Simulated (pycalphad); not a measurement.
Computed with pycalphad from the COST 507 light-alloy database (1999), at 1 atm. The data set is of 1999 and partly superseded. Kinetics are ignored, which matters at the lower temperatures.

Problem. How does the equilibrium phase assembly of Fe-79.4Ti (at.%) change on cooling from 2150 K to 500 K?

Solution. 
```json
[
 {"T (K)": "1509.7", "phases above": "liquid", "phases below": "bcc + liquid"},
 {"T (K)": "1377.0", "phases above": "bcc + liquid", "phases below": "bcc"},
 {"T (K)": "1253.3", "phases above": "bcc", "phases below": "bcc + FETI"},
 {"T (K)": "849.4", "phases above": "bcc + FETI", "phases below": "FETI + hcp"}
]
```
Changes were sought between steps of 75 K, so a narrower field can be missed.

Database names, with the compositions (at.%) that they take in these runs: FETI: Fe 50 Ti 50.
